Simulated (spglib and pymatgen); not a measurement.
Space group Imma (No. 74); a = 7.5427 Å, b = 8.0266 Å, c = 8.0092 Å, α = β = γ = 90.00°

```tsv
atom	site	symmetry	x	y	z
Co	4e	mm2	0.0000	0.2500	0.2433
H	8h	m..	0.0000	0.0653	0.6509
H	16j	1	0.1084	0.5553	0.1704
N	8h	m..	0.0000	0.5101	0.2340
Cl	8i	.m.	0.2577	0.2500	0.0398
```

Task: How many optical modes are there at Γ, of which symmetry, and which show in IR and Raman spectra?

Result: Point group mmm, 22 atoms in the primitive cell, 66 modes. Γ = 10Ag + 6B1g + 8B2g + 9B3g + 6Au + 10B1u + 9B2u + 8B3u. Acoustic: B1u + B2u + B3u. IR active: 9B1u + 8B2u + 7B3u. Raman active: 10Ag + 6B1g + 8B2g + 9B3g. Silent: 6Au. (Labels as in phonopy's character tables, standard setting.)

Structure: Materials Project mp-643913, relaxed with DFT. Analysis: spglib and pymatgen, 0.01 Å.
